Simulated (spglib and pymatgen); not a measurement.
## Ba(PdO2)2 structure problem

Space group I4₁/a, origin choice 1 (No. 88); a = b = 6.3294 Å, c = 10.3105 Å, α = β = γ = 90.00°

```json
[
 {"atom": "Ba", "site": "4a", "symmetry": "-4..", "x": "0.0000", "y": "0.0000", "z": "0.0000"},
 {"atom": "Pd", "site": "8d", "symmetry": "-1", "x": "0.2500", "y": "0.0000", "z": "0.3750"},
 {"atom": "O", "site": "16f", "symmetry": "1", "x": "0.2390", "y": "0.1482", "z": "0.2063"}
]
```

Which lines does a powder of this crystal give with Mo Kα radiation (λ = 0.71073 Å)?

Simulated powder pattern, Mo Kα, λ = 0.71073 Å (kinematic, ideal powder, no thermal factors, no anomalous dispersion; the 30 strongest lines at most, above 1 %, up to 2θ = 45°):

```csv
2θ (°),d (Å),I/Imax (%),hkl
12.07,3.380,31,(112)
12.89,3.165,5.9,(200)
13.51,3.020,47,(103)
14.96,2.730,100,(211)+(121)
15.14,2.697,46,(202)
20.48,1.999,6.1,(204)
20.88,1.961,20,(105)
21.96,1.866,15,(132)+(312)
22.80,1.798,18,(303)
23.70,1.731,22,(321)+(231)
24.28,1.690,36,(224)
25.60,1.604,4.3,(116)
25.96,1.582,14,(400)
27.22,1.510,11,(206)
27.89,1.475,6.3,(305)
29.37,1.402,11,(143)+(413)
30.19,1.365,15,(242)+(422)
31.56,1.307,11,(127)+(217)
31.63,1.304,4.5,(316)+(136)
33.55,1.231,9.0,(145)+(415)
34.81,1.188,13,(343)+(433)
35.43,1.168,6.9,(251)+(521)
36.71,1.128,5.7,(237)+(327)
37.97,1.092,4.9,(426)+(246)
38.47,1.079,7.9,(505)+(435)
39.10,1.062,4.5,(129)+(219)
40.15,1.035,5.0,(161)+(611)
41.66,0.999,6.1,(408)
43.48,0.959,4.3,(239)+(329)
44.78,0.933,9.3,(264)+(624)
```

Structure: Materials Project mp-759541, relaxed with DFT. (spglib and pymatgen; tolerance 0.01 Å.)
